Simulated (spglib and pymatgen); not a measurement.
# SnPHO₄: a form to analyse

```cif
data_H4O16P4Sn4
_chemical_formula_sum 'Sn4 H4 P4 O16'
_space_group_name_H-M_alt 'P21/c'
_space_group_IT_number 14
_space_group_name_Hall '-P 2ybc'
_cell_length_a 4.67031
_cell_length_b 13.77258
_cell_length_c 5.89274
_cell_angle_alpha 90.000
_cell_angle_beta 98.646
_cell_angle_gamma 90.000
loop_
_atom_site_label
_atom_site_type_symbol
_atom_site_symmetry_multiplicity
_atom_site_Wyckoff_symbol
_atom_site_fract_x
_atom_site_fract_y
_atom_site_fract_z
_atom_site_occupancy
Sn1 Sn 4 e 0.05149 0.84300 0.10835 1
H1 H 4 e 0.58797 0.01356 0.29852 1
P1 P 4 e 0.42830 0.15063 0.43680 1
O1 O 4 e 0.69641 0.28727 0.04357 1
O2 O 4 e 0.51936 0.08174 0.24310 1
O3 O 4 e 0.31805 0.40926 0.12442 1
O4 O 4 e 0.19674 0.21729 0.29986 1
```

### Question
List the strongest reflections for Cu Kα radiation (λ = 1.54184 Å).

### Answer
Simulated powder pattern, Cu Kα, λ = 1.54184 Å (kinematic, ideal powder, no thermal factors, no anomalous dispersion; the 30 strongest lines at most, above 1 %, up to 2θ = 90°):

```tsv
2θ (°)	I/Imax (%)	hkl
12.86	81	(020)
19.22	19	(100)
19.96	26	(021)
23.19	20	(120)
23.62	47	(-1 1 1)
24.69	15	(031)
25.88	33	(040)
26.18	9.2	(-1 2 1)
27.17	20	(111)
29.44	72	(121)
29.99	100	(-1 3 1)
31.39	42	(012)
32.91	18	(131)
34.47	12	(-1 1 2)
39.02	9.2	(200)
39.25	9.7	(060)
39.53	24	(112)
40.34	10	(-2 1 1)
44.06	15	(160)
44.59	16	(-2 3 1)
45.31	26	(052)
47.41	11	(240)
47.62	10	(-1 5 2)
48.72	11	(023)
49.92	16	(-1 2 3)
52.02	9.6	(-1 7 1)
52.04	9.6	(241)
54.73	11	(212)
55.34	11	(-1 4 3)
66.53	11	(321)
```

Coordinates from mp-690702 of the Materials Project (computed, not measured). Worked out with spglib and pymatgen to 0.01 Å.
